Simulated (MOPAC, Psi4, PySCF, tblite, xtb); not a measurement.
Dimer BCl3 ··· Na+ (SMILES ClB(Cl)Cl and [Na+]) (charge +1), singlet at R = 3.04 Å between the centres of mass, closest contact 2.64 Å (lowest of the rigid-body minima from ten starts at GFN2-xTB). Geometry in Å and degrees:

```
B
Cl 1 1.7452
Cl 1 1.7452 2 119.99
Cl 1 1.7452 2 120.01 3 -179.99
Na 3 2.6414 1 85.11 2 0.00
```

- GFN2-xTB (tblite)
- SAPT0/jun-cc-pVDZ, all electrons correlated (Psi4)
- BLYP/def2-TZVP, counterpoise-corrected (Psi4)
- BLYP-D3(BJ)/def2-TZVP, counterpoise-corrected (Psi4)
- PBE/def2-TZVP, counterpoise-corrected (Psi4)
- PBE-D3(BJ)/def2-TZVP, counterpoise-corrected (Psi4)
- HF/aug-cc-pVDZ, counterpoise-corrected (Psi4)
- MP2/aug-cc-pVDZ = Psi4 with DF-MP2/aug-cc-pVDZ, all electrons correlated, counterpoise-corrected
- SCS-MP2/aug-cc-pVDZ = Psi4 with DF-SCS-MP2/aug-cc-pVDZ, all electrons correlated, counterpoise-corrected
- AM1, restricted, heats of formation (MOPAC)
- PM6, restricted, heats of formation (MOPAC)
- GFN1-xTB (xtb)
- RKS-B3LYP/6-31G* = restricted B3LYP/6-31G*, spherical d, no counterpoise correction in PySCF 2.14.0
- RMP2/6-31G* = restricted MP2 (frozen core)/6-31G*, spherical d, no counterpoise correction in PySCF
- RHF/STO-3G = restricted Hartree-Fock/STO-3G, no counterpoise correction (PySCF 2.14.0)
- RHF/6-31G* = restricted Hartree-Fock/6-31G*, spherical d, no counterpoise correction (PySCF 2.14.0)

Question: What interaction energy does each level give?

Answer: 
```json
[
 {"method": "GFN2-xTB", "E_int / kcal/mol": "-32.66"},
 {"method": "GFN1-xTB", "E_int / kcal/mol": "-22.92"},
 {"method": "BLYP-D3(BJ)/def2-TZVP", "E_int / kcal/mol": "-15.09"},
 {"method": "PBE-D3(BJ)/def2-TZVP", "E_int / kcal/mol": "-14.06"},
 {"method": "RHF/STO-3G", "E_int / kcal/mol": "-12.86"},
 {"method": "PBE/def2-TZVP", "E_int / kcal/mol": "-12.76"},
 {"method": "AM1", "E_int / kcal/mol": "-12.21"},
 {"method": "BLYP/def2-TZVP", "E_int / kcal/mol": "-11.82"},
 {"method": "RMP2/6-31G*", "E_int / kcal/mol": "-11.67"},
 {"method": "RKS-B3LYP/6-31G*", "E_int / kcal/mol": "-11.53"},
 {"method": "HF/aug-cc-pVDZ", "E_int / kcal/mol": "-8.52"},
 {"method": "MP2/aug-cc-pVDZ", "E_int / kcal/mol": "-8.38"},
 {"method": "SCS-MP2/aug-cc-pVDZ", "E_int / kcal/mol": "-8.34"},
 {"method": "RHF/6-31G*", "E_int / kcal/mol": "-6.66"},
 {"method": "SAPT0/jun-cc-pVDZ", "E_int / kcal/mol": "-6.29"},
 {"method": "PM6", "E_int / kcal/mol": "-1.50"}
]
```
